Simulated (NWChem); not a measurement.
```tsv
	SMILES	formula	geometry optimised at
A	Fc1cccs1	C4H3FS	B3LYP/6-31G* (spherical d)
B	O[Si]1(Cl)OCO1	CH3ClO3Si	PBE-D3(BJ)/def2-SVP
C	[AsH3]	AsH3	PBE0-D3(BJ)/def2-TZVP
D	CC1(O)CC1	C4H8O	PBE0/def2-SVP
```

Task: Rank by lowest singlet excitation energy, lowest first, as NWChem gives it at Hartree-Fock/6-31G*, CIS. Flexible species stand in one conformer each, which need not be the lowest.

Result: A (6.34 eV), C (7.99 eV), D (9.57 eV), B (9.98 eV)
